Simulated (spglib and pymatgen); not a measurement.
Here is the system:

```xyz
3
Lattice="-1.5604 1.5604 4.2218 1.5604 -1.5604 4.2218 1.5604 1.5604 -4.2218" Properties=species:S:1:pos:R:3 pbc="T T T"
Al     0.0000     0.0000     5.5660
Al     0.0000     0.0000     2.8776
Ru     0.0000     0.0000     0.0000
```

Task: Find the space group, the conventional cell and the occupied Wyckoff positions.

Result: Tetragonal, point group 4/mmm, Pearson symbol tI6; the primitive cell holds 3 atoms. Sites, in one of the equivalent choices of origin:

Space group I4/mmm (No. 139); a = b = 3.121 Å, c = 8.444 Å, α = β = γ = 90.00°

```json
[
 {"atom": "Al", "site": "4e", "symmetry": "4mm", "x": "0.0000", "y": "0.0000", "z": "0.3408"},
 {"atom": "Ru", "site": "2a", "symmetry": "4/mmm", "x": "0.0000", "y": "0.0000", "z": "0.0000"}
]
```

Coordinates from mp-1009834 of the Materials Project (computed, not measured). Worked out with spglib and pymatgen to 0.01 Å.
